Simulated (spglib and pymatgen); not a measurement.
Space group P6₃/mmc (No. 194); a = 5.138 Å, b = 5.138 Å, c = 4.206 Å, α = 90.00°, β = 90.00°, γ = 120.00°

```tsv
atom	site	symmetry	x	y	z
Al	2d	-6m2	0.6667	0.3333	0.2500
Cu	6h	mm2	0.1655	0.3311	0.2500
```

Task: Do the factor-group analysis of the Γ-point phonons.

Result: Point group 6/mmm, 8 atoms in the primitive cell, 24 modes. Γ = A1g + A2g + 2B1g + E1g + 3E2g + 2A2u + B1u + B2u + 3E1u + E2u. Acoustic: A2u + E1u. IR active: A2u + 2E1u. Raman active: A1g + E1g + 3E2g. Silent: A2g + 2B1g + B1u + B2u + E2u. (Labels as in phonopy's character tables, standard setting.)

The structure is the DFT-relaxed one (GGA, GGA+U or r2SCAN) of Materials Project entry mp-1183216. (spglib and pymatgen; tolerance 0.01 Å.)
